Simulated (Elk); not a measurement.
# Mn3GeP: magneto-optical Kerr spectrum, part 2 of 2

Aim: the polar Kerr rotation of Mn3GeP from the optical conductivity tensor.

Elk 11.2.3 (patched build); LDA (Perdew-Wang); all-electron APW+lo, Dirac cores, scalar-relativistic bands with second-variational spin-orbit coupling.

So far. Step 2 (Ground state with spin–orbit coupling): After 23 cycles the largest moment stands at 1.01 μB.

The structure was built from a prototype and need not be the compound's stable phase.

### 4. Optics with a broadening of 0.11 eV

The broadening stands for the lifetime of the excited states; it lowers and widens the peaks.

Input file elk.in:

```
tasks
  121
  122

xctype
  3

rgkmax
  7.0

nempty
  14

swidth
  0.004

reducebf
  0.5

epsengy
  1e-05

maxscl
  100

lmaxi
  3

spinpol
  .true.

spinorb
  .true.

cmagz
  .true.

intraband
  .false.

sppath
  './'

avec
  6.03939684919 -1.61825150850 4.42114534067
  -1.61825150850 6.03939684919 4.42114534067
  -4.42114534067 -4.42114534067 4.42114534067

atoms
  3
  'Mn.in'
  3
  0.0000000000 0.5000000000 0.5000000000   0.000000 0.000000 -0.000105
  0.5000000000 0.0000000000 0.5000000000   0.000000 0.000000 -0.000105
  0.5000000000 0.5000000000 0.0000000000   0.000000 0.000000 -0.000105
  'Ge.in'
  1
  0.0000000000 0.0000000000 0.0000000000   0.000000 0.000000 0.000000
  'P.in'
  1
  0.5000000000 0.5000000000 0.5000000000   0.000000 0.000000 0.000000

ngridk
  10 10 10

wplot
  240 100 0
  0.00000 0.30000

optcomp
  1 1
  1 2
  3 3
```

The run is started by

```sh
> OMP_NUM_THREADS=4 elk
```

Numbers of over 12 decimals in the logs are rounded to 6 here.

The program printed:

```text
┌─────────────────────────────────┐
│ Elk code version 11.2.3 started │
└─────────────────────────────────┘

┌────────────────────┐
│ Current task : 121 │
└────────────────────┘

Info(checkmt): changed muffin-tin radius of species 1 (Mn) from   2.4000 to   1.9716
Info(checkmt): changed muffin-tin radius of species 3 (P) from   2.2000 to   1.8073

Info(dielectric):
 dielectric tensor written to EPSILON_ij.OUT
 optical conductivity written to SIGMA_ij.OUT
 for components
  i = 1, j = 1
  i = 1, j = 2
  i = 3, j = 3

┌────────────────────┐
│ Current task : 122 │
└────────────────────┘

Warning(chksvso): spin-orbit splittings by the second variation are low [figures from our tests cut]: local-orbitals by j (lorbdm 7 and 8, zora) mend levels alone

Info(dielectric):
 dielectric tensor written to EPSILON_ij.OUT
 optical conductivity written to SIGMA_ij.OUT
 for components
  i = 1, j = 1
  i = 1, j = 2

Info(moke):
 complex Kerr angle in degrees written to KERR.OUT

┌──────────────────┐
│ Elk code stopped │
└──────────────────┘
```

Run time: 83 s. Hardware: 4 threads of Intel Xeon 6975P-C (Granite Rapids), shared host; peak memory 0.06 GiB.

Intraband term left out, so in a metal the low energies lack the Drude part. The polar Kerr angle by photon energy; values in degrees:

```csv
photon energy (eV),rotation,ellipticity
0.00,0,0
0.25,0.304,0.0435
0.50,0.141,0.0152
0.75,0.265,-0.0994
1.00,0.381,0.0737
1.25,0.230,0.200
1.50,0.0888,0.176
1.75,0.128,0.0536
2.00,0.195,0.0883
2.25,0.134,0.185
2.50,0.148,0.150
2.75,0.0352,0.155
3.00,0.0744,0.105
3.25,-0.0149,-0.0497
3.50,0.322,-0.154
3.75,0.376,0.275
4.00,0.129,0.423
4.25,0.0381,0.463
4.50,-0.249,0.230
4.75,-0.175,-0.0637
5.00,-0.0344,-0.0163
5.25,0.0831,0.00822
5.50,0.101,0.110
5.75,-0.00242,0.217
6.00,-0.136,0.120
6.25,-0.0251,-0.133
6.50,0.132,-0.0801
6.75,0.0572,0.120
7.00,0.00682,0.0385
7.25,0.0172,0.0306
7.50,-0.0243,-1.5e-4
7.75,0.0670,-0.0459
8.00,0.100,0.0343
```

Intraband term left out, so in a metal the low energies lack the Drude part. Optical conductivity against photon energy:

```csv
photon energy (eV),Re sigma xx (S/cm),Im sigma xx (S/cm),Re sigma xy (S/cm),Im sigma xy (S/cm),Re sigma zz (S/cm),Im sigma zz (S/cm)
0.0,2539,0,-111,0,2454,0
0.5,2618,-1414,-48.5,-6.91,2599,-1444
1.0,4899,-2253,-221,-72.8,4907,-2262
1.5,6048,-1651,-11.7,-120,6032,-1683
2.0,5150,572,-18.6,-82.8,5146,564
2.5,4050,-712,-15.6,-51.1,4049,-723
3.0,4741,-2782,-28.4,-36.7,4752,-2789
3.5,9682,-3626,-297,65.8,9724,-3642
4.0,9870,2327,244,-234,9866,2328
4.5,7217,3189,134,97.4,7210,3189
5.0,5668,2622,-3.12,12.0,5669,2612
5.5,5817,1443,15.0,-41.5,5818,1443
6.0,6006,2678,46.9,34.2,6007,2682
6.5,5323,2739,-26.0,-31.8,5329,2734
7.0,4998,2833,8.99,-2.41,5001,2827
7.5,5196,3057,0.368,6.00,5197,3053
8.0,4237,3449,9.95,-19.0,4235,3451
```

### 5. Optics with a broadening of 0.49 eV

The broadening stands for the lifetime of the excited states; it lowers and widens the peaks.

Edit elk.in of step 4 so:

```diff
@@ -14,3 +14,3 @@
 swidth
-  0.004
+  0.018
```

The run is started by

```sh
> OMP_NUM_THREADS=4 elk
```

The program printed:

```text
┌─────────────────────────────────┐
│ Elk code version 11.2.3 started │
└─────────────────────────────────┘

┌────────────────────┐
│ Current task : 121 │
└────────────────────┘

Info(checkmt): changed muffin-tin radius of species 1 (Mn) from   2.4000 to   1.9716
Info(checkmt): changed muffin-tin radius of species 3 (P) from   2.2000 to   1.8073

Info(dielectric):
 dielectric tensor written to EPSILON_ij.OUT
 optical conductivity written to SIGMA_ij.OUT
 for components
  i = 1, j = 1
  i = 1, j = 2
  i = 3, j = 3

┌────────────────────┐
│ Current task : 122 │
└────────────────────┘

Warning(chksvso): spin-orbit splittings by the second variation are low [figures from our tests cut]: local-orbitals by j (lorbdm 7 and 8, zora) mend levels alone

Info(dielectric):
 dielectric tensor written to EPSILON_ij.OUT
 optical conductivity written to SIGMA_ij.OUT
 for components
  i = 1, j = 1
  i = 1, j = 2

Info(moke):
 complex Kerr angle in degrees written to KERR.OUT

┌──────────────────┐
│ Elk code stopped │
└──────────────────┘
```

The job ended after 83 s (4 threads; peak memory 0.06 GiB).

Intraband term left out, so in a metal the low energies lack the Drude part. Polar Kerr angle against photon energy; values in degrees:

```csv
photon energy (eV),rotation,ellipticity
0.00,0,0
0.25,0.131,-0.0663
0.50,0.175,-0.0470
0.75,0.206,-0.0234
1.00,0.223,0.0209
1.25,0.206,0.0639
1.50,0.175,0.0788
1.75,0.161,0.0765
2.00,0.158,0.0821
2.25,0.148,0.0942
2.50,0.131,0.0999
2.75,0.114,0.0957
3.00,0.108,0.0811
3.25,0.123,0.0653
3.50,0.162,0.0820
3.75,0.169,0.145
4.00,0.119,0.199
4.25,0.0438,0.206
4.50,-0.0167,0.162
4.75,-0.0249,0.0989
5.00,0.00237,0.0655
5.25,0.0281,0.0659
5.50,0.0316,0.0825
5.75,0.0106,0.0885
6.00,-0.00947,0.0651
6.25,0.00217,0.0336
6.50,0.0291,0.0307
6.75,0.0351,0.0451
7.00,0.0276,0.0474
7.25,0.0243,0.0402
7.50,0.0291,0.0303
7.75,0.0431,0.0277
8.00,0.0525,0.0384
```

### 6. An attempt with other settings

An input with a fault is tried, to see how the program answers.

Input file elk.in:

```
tasks
  0

xctype
  3

rgkmax
  7.0

nempty
  14

swidth
  0.003

reducebf
  0.5

epsengy
  1e-05

maxscl
  3

lmaxi
  3

spinpol
  .true.

spinorb
  .true.

cmagz
  .true.

sppath
  './'

avec
  6.03939684919 -1.61825150850 4.42114534067
  -1.61825150850 6.03939684919 4.42114534067
  -4.42114534067 -4.42114534067 4.42114534067

atoms
  3
  'Mn.in'
  3
  0.0000000000 0.5000000000 0.5000000000   0.000000 0.000000 -0.105000
  0.5000000000 0.0000000000 0.5000000000   0.000000 0.000000 -0.105000
  0.5000000000 0.5000000000 0.0000000000   0.000000 0.000000 -0.105000
  'Ge.in'
  1
  0.0000000000 0.0000000000 0.0000000000   0.000000 0.000000 0.000000
  'P.in'
  1
  0.5000000000 0.5000000000 0.5000000000   0.000000 0.000000 0.000000

ngridk
  6 6 6
```

The run is started by

```sh
> OMP_NUM_THREADS=4 elk
```

The program printed:

```text
Warning(chksvso): spin-orbit splittings by the second variation are low [figures from our tests cut]: local-orbitals by j (lorbdm 7 and 8, zora) mend levels alone
Warning(linengy): could not find 1 linearisation energies in s.c. loop 1
Warning(linengy): could not find 1 linearisation energies in s.c. loop 2
Warning(gndstate): failed to reach self-consistency after 3 loops
Warning(linengy): could not find 1 linearisation energies in s.c. loop 3
Warning(gndstate): core states of species 2 leak from the muffin-tin :   0.3561520278E-03
Warning(gndstate): core states of species 3 leak from the muffin-tin :   0.3478476013E-02

--- INFO.OUT ---
┌─────────────────────────┐
│ Elk code version 11.2.3 │
└─────────────────────────┘

All units are atomic (Hartree, Bohr, etc.)

┌─────────────────────────────────────────────────┐
│ Ground-state run starting from atomic densities │
└─────────────────────────────────────────────────┘

Lattice vectors :
   6.039396849      -1.618251508       4.421145341
  -1.618251508       6.039396849       4.421145341
  -4.421145341      -4.421145341       4.421145341

Species : 1 (Mn)
 muffin-tin radius :    1.971560441
 atomic positions (lattice), magnetic fields (Cartesian) :
  1 :   0.00000000  0.50000000  0.50000000    0.00000000  0.00000000 -0.10500000
  2 :   0.50000000  0.00000000  0.50000000    0.00000000  0.00000000 -0.10500000
  3 :   0.50000000  0.50000000  0.00000000    0.00000000  0.00000000 -0.10500000

Species : 2 (Ge)
 muffin-tin radius :    2.400000000
 atomic positions (lattice), magnetic fields (Cartesian) :
  1 :   0.00000000  0.00000000  0.00000000    0.00000000  0.00000000  0.00000000

Species : 3 (P)
 muffin-tin radius :    1.807263738
 atomic positions (lattice), magnetic fields (Cartesian) :
  1 :   0.50000000  0.50000000  0.50000000    0.00000000  0.00000000  0.00000000

Total number of atoms per unit cell :    5
Total muffin-tin volume :    178.9348728
 ratio of muffin-tin to unit cell volume :   0.3984820202

Spin treatment :
 spin-polarised
 spin-orbit coupling
 global magnetic field (Cartesian) :    0.000000000       0.000000000       0.000000000
 collinear magnetisation in z-direction

Number of Bravais lattice symmetries :   48
Number of crystal symmetries         :    6
Crystal has inversion symmetry
Real symmetric eigensolver will be used

k-point grid :      6     6     6
k-point offset :    0.000000000       0.000000000       0.000000000
k-point set is reduced with full crystal symmetry group
Total number of k-points :       40

Muffin-tin radius times maximum |G+k| :    7.000000000
 using average radius
Maximum |G+k| for APW functions       :    3.457833429
Maximum (1/2)|G+k|²                   :    5.978306012
Maximum |G| for potential and density :    12.00000000
Constant for pseudocharge density :    7
 order of it for each species :   14  14  14
[...]
Number of empty states         :     70
Total number of valence states :    206
Total number of core states    :     58

Third-order local-orbitals added for an l without core states : T
Total number of local-orbitals :     94

Exchange-correlation functional :      3     0     0
 Perdew-Wang/Ceperley-Alder, Phys. Rev. B 45, 13244 (1992)
 gradient requirement :    0
 local density approximation (LDA)

Smearing type :    3
 Fermi-Dirac
Smearing width :   0.3000000000E-02
Effective electronic temperature (K) :    947.3250744

Mixing type :    3
 Broyden mixing, J. Phys. A: Math. Gen. 17, L317 (1984)

Kohn-Sham potential initialised from atomic data

┌──────────────────────────────┐
│ Self-consistent loop started │
└──────────────────────────────┘

[... earlier loops left out ...]

┌─────────────────┐
│ Loop number : 3 │
└─────────────────┘

Reached self-consistent loops maximum

Energies :
 Fermi                       :     0.249334
 sum of occupied eigenvalues :     -3408.0707997699
 electron kinetic            :      5990.5234243961
 core electron kinetic       :      5465.2403739518
 Coulomb                     :     -11650.151900199
 Coulomb potential           :     -9057.1579513841
 nuclear-nuclear             :     -968.31181988514
 electron-nuclear            :     -12334.524008986
 Hartree                     :      1652.6839286714
 Madelung                    :     -7121.5729245073
 xc potential                :     -341.18226247838
 xc effective B-field        :    -0.225369
 external B-field            :      0.000000
 exchange                    :     -239.54152029907
 correlation                 :     -10.418061777876
 electron entropic           :    -0.52162546687157E-02
 total energy                :     -5909.5932741348
 (external B-field energy excluded from total)

Density of states at Fermi energy :    183.4278801
 (states/Hartree/unit cell)

Estimated indirect band gap :   0.4113813526E-03
 from k-point 13 to k-point 4
Estimated direct band gap   :   0.2251823532E-02
 at k-point 15

Charges :
 core                        :    58.00000000
 valence                     :    64.00000000
 interstitial                :    9.558018256
 muffin-tins (core leakage)
  species : 1 (Mn)
   atom 1                    :    23.20423096     ( -0.3416687369E-05)
   atom 2                    :    23.20423096     ( -0.3416687369E-05)
   atom 3                    :    23.20423096     ( -0.3416687369E-05)
  species : 2 (Ge)
   atom 1                    :    29.79897577     (  0.3561520278E-03)
  species : 3 (P)
   atom 1                    :    13.03031310     (  0.3478476013E-02)
 total in muffin-tins        :    112.4419817
 total calculated charge     :    121.9960198
 total charge                :    122.0000000
[...]
Moments :
 interstitial                :   0.1371503885
 muffin-tins
  species : 1 (Mn)
   atom 1                    :    1.903341278
   atom 2                    :    1.903341278
   atom 3                    :    1.903341278
  species : 2 (Ge)
   atom 1                    :  -0.1230474550
  species : 3 (P)
   atom 1                    :  -0.9232910411E-01
 total in muffin-tins        :    5.494647275
 total moment                :    5.631797664

┌──────────────────────────────┐
│ Self-consistent loop stopped │
└──────────────────────────────┘

Warning : core states of species 2 leak from the muffin-tin :   0.3561520278E-03

Warning : core states of species 3 leak from the muffin-tin :   0.3478476013E-02

Wrote STATE.OUT
```

Wall time 98 s (4 threads); peak memory 0.28 GiB.

No converged result was reached; the numbers in the log don't describe the system.

The fault put into the input: too few SCF loops.

The limit on cycles came before convergence; raising it mends this.

### 7. The strongest peak

The largest local extreme of the rotation above 1.5 eV, for majority spin along +z:

```csv
broadening (eV),energy (eV),rotation (°),ellipticity (°),rotation at 1.96 eV (°)
0.11,3.61,0.470,0.048,0.194
0.49,3.67,0.174,0.124,0.158
```

### 8. What came out

```json
{"net spin moment": "3.04 μB a cell", "strongest peak above 1.5 eV": "0.47° at 3.6 eV", "rotation at 1.96 eV": "0.19°"}
```

Above 1.5 eV the rotation peaks at 3.61 eV, with 0.47° for majority spin along +z at a broadening of 0.11 eV. The run's majority spin points along +z; the magnetisation points the other way, and the angle changes sign with it. The intraband (Drude) term is left out, which matters in a metal: most under about 1.5 eV, and higher wherever the diagonal response is small. These are independent-particle spectra on a 10×10×10 mesh, not shown converged. A linearisation energy was not found in some loops, which can move the energies.

[Logs and program files are shortened in this print: banners, set-up blocks, solver, clock and traceback lines can be left out without a mark of their own.]

[Logs are printed without paths, hosts, clocks, repeated set-up lines and the standing remarks that a program may print on its own settings, such as how far it seeks lower states.]

[Hosts, paths, dates, database ids (printed as entryN), source tags and the programs' standing remarks are cut or masked in the printed files.]

[Where a cell is said to come from a database of computed structures, the database is the Materials Project.]
